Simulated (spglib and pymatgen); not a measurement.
YGa3Ru in Pm-3m

Space group Pm-3m (No. 221); a = b = c = 6.3892 Å, α = β = γ = 90.00°

```json
[
 {"atom": "Y", "site": "3c", "symmetry": "4/mm.m", "x": "0.0000", "y": "0.5000", "z": "0.5000"},
 {"atom": "Ga", "site": "1b", "symmetry": "m-3m", "x": "0.5000", "y": "0.5000", "z": "0.5000"},
 {"atom": "Ga", "site": "8g", "symmetry": ".3m", "x": "0.2083", "y": "0.2083", "z": "0.2083"},
 {"atom": "Ru", "site": "3d", "symmetry": "4/mm.m", "x": "0.0000", "y": "0.0000", "z": "0.5000"}
]
```

Question: Describe the stacking of atomic layers parallel to (211) and the surface mesh of an ideal cut.

Answer: Surface mesh 9.036 Å × 11.067 Å, angle 90.0°, area 99.99 Å². The stacking repeats (up to a lateral shift) every 2.608 Å. Layers (atoms within 0.1 Å grouped), per mesh:

```csv
layer,height (Å),atoms,gap to next (Å)
1,0.00,Ga,0.44
2,0.44,Ga3 Ru Y,0.44
3,0.87,Ga,0.65
4,1.52,Ga2,0.22
5,1.74,Ru2 Y2,0.22
6,1.96,Ga2,0.65
```

Coordinates from mp-1104503 of the Materials Project (computed, not measured). Worked out with spglib and pymatgen to 0.01 Å.
